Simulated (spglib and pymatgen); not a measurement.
**Lu3Ge3Ir2 structure problem**

```cif
data_Ge6Ir4Lu6
_chemical_formula_sum 'Lu6 Ge6 Ir4'
_space_group_name_H-M_alt 'P 1'
_space_group_IT_number 1
_cell_length_a 5.52238
_cell_length_b 5.52238
_cell_length_c 14.01046
_cell_angle_alpha 90.000
_cell_angle_beta 90.000
_cell_angle_gamma 134.676
loop_
_space_group_symop_operation_xyz
  'x, y, z'
loop_
_atom_site_label
_atom_site_type_symbol
_atom_site_fract_x
_atom_site_fract_y
_atom_site_fract_z
_atom_site_occupancy
Lu1 Lu 0.41549 0.58451 0.88990 1
Lu2 Lu 0.58451 0.41549 0.11010 1
Lu3 Lu 0.58451 0.41549 0.38990 1
Lu4 Lu 0.41549 0.58451 0.61010 1
Lu5 Lu 0.85601 0.14399 0.25000 1
Lu6 Lu 0.14399 0.85601 0.75000 1
Ge1 Ge 0.87792 0.12208 0.03531 1
Ge2 Ge 0.12208 0.87792 0.96469 1
Ge3 Ge 0.12208 0.87792 0.53531 1
Ge4 Ge 0.87792 0.12208 0.46469 1
Ge5 Ge 0.84781 0.15219 0.75000 1
Ge6 Ge 0.15219 0.84781 0.25000 1
Ir1 Ir 0.30024 0.69976 0.10309 1
Ir2 Ir 0.69976 0.30024 0.89691 1
Ir3 Ir 0.69976 0.30024 0.60309 1
Ir4 Ir 0.30024 0.69976 0.39691 1
```

Q: What is the symmetry of this crystal? Give space group, standard cell and sites.

A: Orthorhombic, point group mmm, Pearson symbol oS32; the primitive cell holds 16 atoms. Sites, in one of the equivalent choices of origin:

Space group Cmcm (No. 63); a = 4.255 Å, b = 10.192 Å, c = 14.010 Å, α = β = γ = 90.00°

| atom | site | symmetry | x | y | z |
|---|---|---|---|---|---|
| Lu | 8f | m.. | 0.0000 | 0.5845 | 0.1101 |
| Lu | 4c | m2m | 0.0000 | 0.1440 | 0.7500 |
| Ge | 8f | m.. | 0.0000 | 0.1221 | 0.5353 |
| Ge | 4c | m2m | 0.0000 | 0.1522 | 0.2500 |
| Ir | 8f | m.. | 0.0000 | 0.3002 | 0.1031 |

The structure is the DFT-relaxed one (GGA, GGA+U or r2SCAN) of Materials Project entry mp-30235. By spglib and pymatgen, symprec 0.01 Å.
